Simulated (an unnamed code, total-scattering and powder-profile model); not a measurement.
# Sc3Rh4Pb: reading the sample from its peak shapes and positions

Space group R3 (no. 146), a = 7.2191 Å, c = 9.4119 Å.

```csv
site,atom,x,y,z
3a,Pb,1/3,2/3,0.8205
9b,Rh,0.3060,0.8873,0.0640
3a,Rh,1/3,2/3,0.4923
9b,Sc,0.3814,0.4357,0.2813
```

The structure is made up (other elements in a known structure type) and was relaxed with DFT (PBE) in that symmetry; it need not be stable.

Simulated profile: kinematic lines, pseudo-Voigt shape with a Gaussian part from the instrument and a Lorentzian part 0.9λ/(D cos θ) + 4ε tan θ from the sample; no absorption or asymmetry.

Set-up: Cu Kα1+Kα2 X-rays, λ = 1.5406 Å (Kα1); 5° to 40° in steps of 0.01°; instrument width H² = U tan²θ + V tan θ + W with U = 0.0132, V = -0.00557, W = 0.00495 deg²; strongest peak 30000 counts, Poisson noise, background 2 % of it at low angle.

Reference scan (large, strain-free, randomly oriented crystallites), peaks as picked:

```tsv
2θ (°)	height	FWHM (°)
17.022	42.9	0.085
23.650	4.6	0.104
24.648	37.3	0.102
28.427	15.0	0.114
30.100	23.2	0.114
34.415	36.9	0.075
34.500	18.7	0.030
37.969	100.0	0.071
38.067	49.6	0.039
39.279	80.8	0.072
39.380	40.7	0.041
```

Second sample, same set-up:

| 2θ (°) | height | FWHM (°) |
| --- | --- | --- |
| 17.025 | 72.8 | 0.180 |
| 23.666 | 7.6 | 0.191 |
| 24.659 | 52.8 | 0.242 |
| 28.447 | 19.8 | 0.262 |
| 30.113 | 28.1 | 0.288 |
| 34.441 | 40.5 | 0.327 |
| 37.998 | 100.0 | 0.349 |
| 39.310 | 79.2 | 0.339 |

Picked widths are read at half the prominence, so those of peaks with close neighbours or at the end of the range are artefacts.

With this source every line has a Kα2 partner of half the height 0.285° tan θ higher; where the pair is resolved both are picked and the widths read narrow. Widths of the Kα1 components of isolated lines, as a doublet fit would give them without noise (reference, second sample): 101 0.066° and 0.165°, 012 0.066° and 0.213°, 110 0.066° and 0.221°, 003 0.066° and 0.251°, 021 0.066° and 0.264°, 202 0.067° and 0.300°, 113 0.068° and 0.330°, 3 -1 1 0.068° and 0.341°.

Q: Name the cause of the difference and estimate its size.

The peaks are wider. Take the Kα1 widths H, against H₀ of the reference:

| hkl | 2θ (°) | H (°) | H₀ (°) | β cos θ (10⁻³) | 4 sin θ |
| --- | --- | --- | --- | --- | --- |
| 101 | 17.01 | 0.165 | 0.066 | 2.391 | 0.592 |
| 012 | 23.64 | 0.213 | 0.066 | 3.295 | 0.820 |
| 110 | 24.64 | 0.221 | 0.066 | 3.429 | 0.854 |
| 003 | 28.43 | 0.251 | 0.066 | 3.942 | 0.982 |
| 021 | 30.10 | 0.264 | 0.066 | 4.168 | 1.039 |
| 202 | 34.41 | 0.300 | 0.067 | 4.745 | 1.183 |
| 113 | 37.97 | 0.330 | 0.068 | 5.216 | 1.301 |
| 3 -1 1 | 39.28 | 0.341 | 0.068 | 5.389 | 1.344 |

With β = H − H₀²/H in radians, a Williamson–Hall line β cos θ = 0.9λ/D + 4ε sin θ has intercept 0.030×10⁻³ and slope 3.985×10⁻³, so no size broadening shows and ε ≈ 0.0040.

The simulation used microstrain 0.004.

Measured cost: 56 s on 4 threads of Arm Neoverse V1, shared host (unnamed code, cell relaxation, PBE, Sc3Rh4Pb, 8 atoms, k-mesh 5×5×5, cutoff 420 eV).

[Logs are printed without paths, hosts, clocks, repeated set-up lines and the standing remarks that a program may print on its own settings, such as how far it seeks lower states.]

[A formula made up here can match a known compound.]
